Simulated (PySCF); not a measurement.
Gas-phase reaction: 2 trisilylamine → N2 + 6 SiH3

Method: PySCF energies plus ideal-gas RRHO corrections (1 bar). † marks an energy on the PBE0/def2-TZVP geometry and frequencies; other levels use their own. CCSD(T) freezes the core. 6-31G* has spherical d functions here. Open shells (unrestricted): SiH3 (multiplicity 2); the rest are closed-shell singlets. B3LYP is the form with VWN-RPA correlation. CCSD(T) isn't extrapolated to the basis-set limit. The harmonic model lacks anharmonicity and excited electronic states, which grow with temperature; levels with a mode under 35 cm⁻¹ are left out. Internal rotation in trisilylamine is treated as a harmonic vibration of one conformer, which makes the entropy rough.

ΔH° and ΔS° at 298 K: B3LYP/6-31G* 1171 kJ, 756 J/K; BLYP/def2-TZVP† 1147 kJ, 761 J/K; CCSD(T)/def2-SVP† 1173 kJ, 761 J/K.

**Question.** With the heat capacities included, give log10 K (1 bar) at 1000, 1200, 1600, 1800, 2500 K from B3LYP/6-31G*, BLYP/def2-TZVP†, CCSD(T)/def2-SVP†.

**Answer.** 
| T (K) | B3LYP/6-31G* | BLYP/def2-TZVP† | CCSD(T)/def2-SVP† |
|---|---|---|---|
| 1000 | -22.2 | -20.7 | -22.1 |
| 1200 | -12.3 | -11.1 | -12.2 |
| 1600 | -0.2 | 0.8 | -0.1 |
| 1800 | 3.8 | 4.7 | 3.9 |
| 2500 | 12.4 | 13.1 | 12.5 |
